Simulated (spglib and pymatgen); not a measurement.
```cif
data_Al3Lu3Ni3
_chemical_formula_sum 'Lu3 Al3 Ni3'
_space_group_name_H-M_alt 'P-62m'
_space_group_IT_number 189
_space_group_name_Hall 'P -6 -2'
_cell_length_a 6.77774
_cell_length_b 6.77774
_cell_length_c 3.83606
_cell_angle_alpha 90.000
_cell_angle_beta 90.000
_cell_angle_gamma 120.000
loop_
_atom_site_label
_atom_site_type_symbol
_atom_site_symmetry_multiplicity
_atom_site_Wyckoff_symbol
_atom_site_fract_x
_atom_site_fract_y
_atom_site_fract_z
_atom_site_occupancy
Lu1 Lu 3 g 0.58443 0.58443 0.50000 1
Al1 Al 3 f 0.23715 0.23715 0.00000 1
Ni1 Ni 2 c 0.33333 0.66667 0.00000 1
Ni2 Ni 1 b 0.00000 0.00000 0.50000 1
```

Problem. Do the factor-group analysis of the Γ-point phonons.

Solution. Point group -6m2, 9 atoms in the primitive cell, 27 modes. Γ = 2A1' + 2A2' + 7E' + A1'' + 4A2'' + 2E''. Acoustic: E' + A2''. IR active: 6E' + 3A2''. Raman active: 2A1' + 6E' + 2E''. Silent: 2A2' + A1''. (Labels as in phonopy's character tables, standard setting.)

Problem. State what symmetry allows for the dielectric, piezoelectric and elastic tensors.

Solution. 
- Point group: -6m2
- Centre of inversion: no
- Chiral (Sohncke) group: no
- Spontaneous polarisation: forbidden
- Dielectric tensor: 2 independent; non-zero ε11, ε22, ε33
- Piezoelectric tensor: 1 independent; non-zero d11, d12, d26
- Elastic tensor: 5 independent; non-zero C11, C12, C13, C22, C23, C33, C44, C55, C66

(Cartesian frame: a along x, b in the xy plane; Voigt indices.)

The structure is the DFT-relaxed one (GGA, GGA+U or r2SCAN) of Materials Project entry mp-1079819. Analysis: spglib and pymatgen, 0.01 Å.
